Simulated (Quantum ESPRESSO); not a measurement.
Input and output of a self-consistent single point for MnS (R3m, 4 atoms in the cell) (Quantum ESPRESSO).

Method: PBE, PSlibrary PAW (PBE) pseudopotentials (plane waves; Quantum ESPRESSO).

```
CELL_PARAMETERS angstrom
      5.24610     2.62305     2.62305
      2.62305     5.24610     2.62305
      2.62305     2.62305     5.24610
ATOMIC_POSITIONS crystal
  Mn 0.00275 0.00275 0.00275
  Mn 0.50000 0.50000 0.50000
  S  0.25000 0.25000 0.25000
  S  0.75000 0.75000 0.75000
```
Moments meant for the start (each program seeds them in its own way; μB, in the order of the atoms Mn Mn S S): 5.0 -5.0 0.0 0.0.

Reference input (self-consistent single point, DFT, PBE, plane waves, GBRV 1.5 ultrasoft (PBE) pseudopotentials): ecutwfc = 50 Ry; ecutrho = 400 Ry; occupations = smearing; smearing = fd; degauss = 0.00147 Ry; nspin = 2; potentials = {Mn1: mn_pbe_v1.5.uspp.F.UPF, Mn2: mn_pbe_v1.5.uspp.F.UPF, S: s_pbe_v1.4.uspp.F.UPF}; K_POINTS = automatic 3 3 3 0 0 0; conv_thr = 1e-10 Ry; mixing_beta = 0.3. This run's input differs from it in these lines:

```diff
@@ -12,4 +12,4 @@
   ntyp = 3
-  ecutwfc = 50
-  ecutrho = 400
+  ecutwfc = 46
+  ecutrho = 552
   occupations = 'smearing'
@@ -26,5 +26,5 @@
 ATOMIC_SPECIES
-Mn1   54.9380  mn_pbe_v1.5.uspp.F.UPF
-Mn2   54.9380  mn_pbe_v1.5.uspp.F.UPF
-S     32.0600  s_pbe_v1.4.uspp.F.UPF
+Mn1   54.9380  Mn.pbe-spn-kjpaw_psl.1.0.0.UPF
+Mn2   54.9380  Mn.pbe-spn-kjpaw_psl.1.0.0.UPF
+S     32.0600  S.pbe-n-kjpaw_psl.1.0.0.UPF
 CELL_PARAMETERS {bohr}
```

The program printed (abridged):

```
     Self-consistent Calculation

     iteration #  1     ecut=    46.00 Ry     beta= 0.30

     negative rho (up, down):  1.285E+02 1.292E+02

     total energy              =    -779.54239933 Ry
     estimated scf accuracy    < 1075888.50186799 Ry

     total magnetization       =     0.02 Bohr mag/cell
     absolute magnetization    =   897.86 Bohr mag/cell

     iteration #  2     ecut=    46.00 Ry     beta= 0.30

     negative rho (up, down):  1.993E+02 2.039E+02

     total energy              =   -1043.78768169 Ry
     estimated scf accuracy    <  378744.83706362 Ry

     total magnetization       =     0.65 Bohr mag/cell
   [... lines left out ...]

     negative rho (up, down):  5.823E+02 5.821E+02

     total energy              =  -13425.18107668 Ry
     estimated scf accuracy    <   36930.86930444 Ry

     total magnetization       =     0.44 Bohr mag/cell
     absolute magnetization    =     0.47 Bohr mag/cell

     iteration #100     ecut=    46.00 Ry     beta= 0.30

     negative rho (up, down):  4.441E+02 4.440E+02

     total energy              =      17.96451662 Ry
     estimated scf accuracy    <   36636.04231896 Ry

     total magnetization       =     0.00 Bohr mag/cell
     absolute magnetization    =     0.21 Bohr mag/cell
     End of self-consistent calculation

     convergence NOT achieved after 100 iterations: stopping

   JOB DONE.
```

The run ended unconverged after 100 iterations. 

The starting cell has typed, rounded lattice constants, without a prior relaxation at this level. Its lattice was rescaled by up to half a per cent. One atom was moved a little off its site on purpose.

Cost on one core of a shared machine: roughly 30 min.
